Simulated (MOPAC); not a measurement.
A run for MOPAC: AM1 on C2H8BN (SMILES BN(C)C), a point of a torsion scan.

```
AM1 1SCF PRECISE CHARGE=0 THREADS=1
C2H8BN

B     -0.78815405 1     1.24953067 1     0.50944405 1
N     -0.10987225 1     0.13469218 1     0.06662323 1
C      1.33638770 1     0.01218039 1     0.16011735 1
C     -0.74450450 1    -1.01854546 1    -0.52930049 1
H     -1.95468514 1     1.29175154 1     0.40782939 1
H     -0.17965238 1     2.13393675 1     0.97953663 1
H      1.82776261 1     0.80995658 1    -0.40003643 1
H      1.66637987 1    -0.94474083 1    -0.24319657 1
H      1.66228093 1     0.07849947 1     1.19982333 1
H     -1.81930666 1    -0.86346399 1    -0.57127326 1
H     -0.37453551 1    -1.18352058 1    -1.54675784 1
H     -0.54353003 1    -1.92024120 1     0.05884731 1
```

It printed:

```
*******************************************************************************
 **                                                                           **
 **                              MOPAC v23.2.5                                **
 **                                                                           **
 *******************************************************************************
 ** MOPAC's Digital Object Identifier: https://doi.org/10.5281/zenodo.6511958 **
 **                                                                           **
 ** Please cite the open-source release paper for use of this MOPAC version:  **
 ** J. E. Moussa and J. J. P. Stewart (2026)                                  **
 ** MOPAC: An open-source semiempirical molecular orbital program             **
 ** J. Open Source Softw., 11(119), 8025, https://doi.org/10.21105/joss.08025 **
 *******************************************************************************

                              AM1 CALCULATION RESULTS

 *******************************************************************************
 *  AM1        - The AM1 Hamiltonian to be used
 *
 *
 *
 *                 CHARGE ON SYSTEM = 0
 *
 *
 *
 *  PRECISE    - TIGHTER CRITERIA TO BE USED
 *  1SCF       - DO 1 SCF AND THEN STOP
 *  THREADS=1  - MULTI-THREADING NOT USED
 *  T=         - A TIME OF 172800.0 SECONDS REQUESTED
 *  DUMP=N     - RESTART FILE WRITTEN EVERY 7200.0 SECONDS REQUESTED
 *******************************************************************************
AM1 1SCF PRECISE CHARGE=0 THREADS=1
 C2H8BN

   ATOM   CHEMICAL          X               Y               Z
  NUMBER   SYMBOL      (ANGSTROMS)     (ANGSTROMS)     (ANGSTROMS)

     1       B         -0.78815405  *   1.24953067  *   0.50944405  *
     2       N         -0.10987225  *   0.13469218  *   0.06662323  *
     3       C          1.33638770  *   0.01218039  *   0.16011735  *
     4       C         -0.74450450  *  -1.01854546  *  -0.52930049  *
     5       H         -1.95468514  *   1.29175154  *   0.40782939  *
     6       H         -0.17965238  *   2.13393675  *   0.97953663  *
     7       H          1.82776261  *   0.80995658  *  -0.40003643  *
     8       H          1.66637987  *  -0.94474083  *  -0.24319657  *
     9       H          1.66228093  *   0.07849947  *   1.19982333  *
    10       H         -1.81930666  *  -0.86346399  *  -0.57127326  *
    11       H         -0.37453551  *  -1.18352058  *  -1.54675784  *
    12       H         -0.54353003  *  -1.92024120  *   0.05884731  *



          CARTESIAN COORDINATES

    NO.       ATOM           X           Y           Z

     1         B         -0.7882      1.2495      0.5094
     2         N         -0.1099      0.1347      0.0666
     3         C          1.3364      0.0122      0.1601
     4         C         -0.7445     -1.0185     -0.5293
     5         H         -1.9547      1.2918      0.4078
     6         H         -0.1797      2.1339      0.9795
     7         H          1.8278      0.8100     -0.4000
     8         H          1.6664     -0.9447     -0.2432
     9         H          1.6623      0.0785      1.1998
    10         H         -1.8193     -0.8635     -0.5713
    11         H         -0.3745     -1.1835     -1.5468
    12         H         -0.5435     -1.9202      0.0588

  H: (AM1): M.J.S. DEWAR ET AL, J. AM. CHEM. SOC. 107 3902-3909 (1985)
  B: (AM1): M.J.S. DEWAR ET AL, ORGANOMETALLICS, 7, 513-521 (1988)
  C: (AM1): M.J.S. DEWAR ET AL, J. AM. CHEM. SOC. 107 3902-3909 (1985)
  N: (AM1): M.J.S. DEWAR ET AL, J. AM. CHEM. SOC. 107 3902-3909 (1985)

           Empirical Formula: C2 H8 N B  =    12 atoms



      MOLECULAR POINT GROUP   :   Cs


      RHF CALCULATION, NO. OF DOUBLY OCCUPIED LEVELS = 12


 -------------------------------------------------------------------------------
 AM1 1SCF PRECISE CHARGE=0 THREADS=1
 C2H8BN



     1SCF WAS SPECIFIED, SO BFGS WAS NOT USED
     SCF FIELD WAS ACHIEVED


                              AM1 CALCULATION
                                                       MOPAC v23.2.5 Linux




          FINAL HEAT OF FORMATION =         -9.54224 KCAL/MOL =     -39.92472 KJ/MOL


          COSMO AREA              =        111.00 SQUARE ANGSTROMS
          COSMO VOLUME            =         96.86 CUBIC ANGSTROMS

          IONIZATION POTENTIAL    =          9.865404 EV
          HOMO LUMO ENERGIES (EV) =         -9.865  2.600
          NO. OF FILLED LEVELS    =         12
          MOLECULAR WEIGHT        =         56.9019         POINT GROUP:  Cs

          MOLECULAR DIMENSIONS (Angstroms)

            Atom       Atom       Distance
            H     8    H     5     4.30556
            H    10    H     6     3.72931
            H    12    H     7     1.77537


          SCF CALCULATIONS        =          1





   ATOM   CHEMICAL          X               Y               Z
  NUMBER   SYMBOL      (ANGSTROMS)     (ANGSTROMS)     (ANGSTROMS)

     1       B         -0.78815405  *   1.24953067  *   0.50944405  *
     2       N         -0.10987225  *   0.13469218  *   0.06662323  *
     3       C          1.33638770  *   0.01218039  *   0.16011735  *
     4       C         -0.74450450  *  -1.01854546  *  -0.52930049  *
     5       H         -1.95468514  *   1.29175154  *   0.40782939  *
     6       H         -0.17965238  *   2.13393675  *   0.97953663  *
     7       H          1.82776261  *   0.80995658  *  -0.40003643  *
     8       H          1.66637987  *  -0.94474083  *  -0.24319657  *
     9       H          1.66228093  *   0.07849947  *   1.19982333  *
    10       H         -1.81930666  *  -0.86346399  *  -0.57127326  *
    11       H         -0.37453551  *  -1.18352058  *  -1.54675784  *
    12       H         -0.54353003  *  -1.92024120  *   0.05884731  *

                             CARTESIAN COORDINATES

   1    B       -0.788154050     1.249530670     0.509444050
   2    N       -0.109872250     0.134692180     0.066623230
   3    C        1.336387700     0.012180390     0.160117350
   4    C       -0.744504500    -1.018545460    -0.529300490
   5    H       -1.954685140     1.291751540     0.407829390
   6    H       -0.179652380     2.133936750     0.979536630
   7    H        1.827762610     0.809956580    -0.400036430
   8    H        1.666379870    -0.944740830    -0.243196570
   9    H        1.662280930     0.078499470     1.199823330
  10    H       -1.819306660    -0.863463990    -0.571273260
  11    H       -0.374535510    -1.183520580    -1.546757840
  12    H       -0.543530030    -1.920241200     0.058847310


           Empirical Formula: C2 H8 N B  =    12 atoms



      MOLECULAR POINT GROUP   :   Cs


                  EIGENVALUES
 -37.50167 -28.85044 -25.96939 -20.20018 -16.19902 -15.71231 -15.22571 -13.47911
 -12.84709 -12.74931 -10.99751  -9.86540   2.60010   2.80945   3.90675   4.14343
   4.29207   4.54109   4.68291   4.78014   4.82143   5.25654   7.01058   7.64764


              NET ATOMIC CHARGES AND DIPOLE CONTRIBUTIONS

  ATOM NO.   TYPE          CHARGE      No. of ELECS.   s-Pop       p-Pop
    1          B           0.131582        2.8684     1.20401     1.66441
    2          N          -0.323903        5.3239     1.47390     3.85000
    3          C          -0.079923        4.0799     1.21486     2.86506
    4          C          -0.077476        4.0775     1.21452     2.86296
    5          H          -0.040210        1.0402     1.04021
    6          H          -0.040064        1.0401     1.04006
    7          H           0.070536        0.9295     0.92946
    8          H           0.074619        0.9254     0.92538
    9          H           0.070600        0.9294     0.92940
   10          H           0.085618        0.9144     0.91438
   11          H           0.064333        0.9357     0.93567
   12          H           0.064288        0.9357     0.93571
 DIPOLE           X         Y         Z       TOTAL
 POINT-CHG.     0.597    -1.057    -0.424     1.286
 HYBRID         0.196    -0.307    -0.121     0.383
 SUM            0.793    -1.364    -0.544     1.669


          ATOMIC ORBITAL ELECTRON POPULATIONS

     Atom    s        px        py        pz
    1  B   1.20401   0.71981   0.59156   0.35304
    2  N   1.47390   1.06812   1.20487   1.57701
    3  C   1.21486   0.83685   1.01333   1.01488
    4  C   1.21452   0.98951   0.89760   0.97585
    5  H   1.04021
    6  H   1.04006
    7  H   0.92946
    8  H   0.92538
    9  H   0.92940
   10  H   0.91438
   11  H   0.93567
   12  H   0.93571

 **********************
 *                    *
 * JOB ENDED NORMALLY *
 *                    *
 **********************




 == MOPAC DONE ==
```

The run finished.

Cost: roughly 0.03 core-seconds.
